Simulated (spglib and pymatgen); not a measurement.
```cif
data_Au4O16P4
_chemical_formula_sum 'P4 Au4 O16'
_space_group_name_H-M_alt 'C2/c'
_space_group_IT_number 15
_space_group_name_Hall '-C 2yc'
_cell_length_a 7.75802
_cell_length_b 5.65944
_cell_length_c 7.75964
_cell_angle_alpha 90.000
_cell_angle_beta 97.341
_cell_angle_gamma 90.000
loop_
_space_group_symop_operation_xyz
  'x, y, z'
  '-x, -y, -z'
  '-x, y, -z+1/2'
  'x, -y, z+1/2'
  'x+1/2, y+1/2, z'
  '-x+1/2, -y+1/2, -z'
  '-x+1/2, y+1/2, -z+1/2'
  'x+1/2, -y+1/2, z+1/2'
loop_
_atom_site_label
_atom_site_type_symbol
_atom_site_symmetry_multiplicity
_atom_site_Wyckoff_symbol
_atom_site_fract_x
_atom_site_fract_y
_atom_site_fract_z
_atom_site_occupancy
P1 P 4 e 0.00000 0.07505 0.25000 1
Au1 Au 4 c 0.25000 0.25000 0.00000 1
O1 O 8 f 0.02079 0.22797 0.08920 1
O2 O 8 f 0.33210 0.42823 0.21525 1
```

**Question.** Decompose the zone-centre vibrations into irreducible representations and say which are IR or Raman active.

**Answer.** Point group 2/m, 12 atoms in the primitive cell, 36 modes. Γ = 7Ag + 8Bg + 10Au + 11Bu. Acoustic: Au + 2Bu. IR active: 9Au + 9Bu. Raman active: 7Ag + 8Bg. Silent: none. (Labels as in phonopy's character tables, standard setting.)

**Question.** Can this crystal be polar, piezoelectric or chiral, and how many independent tensor components has it?

**Answer.** 
```
Quantity                                                                                                     Value
------------------------  ----------------------------------------------------------------------------------------
Point group                                                                                                    2/m
Centre of inversion                                                                                            yes
Chiral (Sohncke) group                                                                                          no
Spontaneous polarisation                                                                                 forbidden
Dielectric tensor                                                       4 independent; non-zero ε11, ε22, ε33, ε13
Piezoelectric tensor                                                                                      all zero
Elastic tensor            13 independent; non-zero C11, C12, C13, C15, C22, C23, C25, C33, C35, C44, C46, C55, C66
```

(Cartesian frame: b along y, a along x; Voigt indices.)

Coordinates from mp-1095283 of the Materials Project (computed, not measured). Worked out with spglib and pymatgen to 0.01 Å.
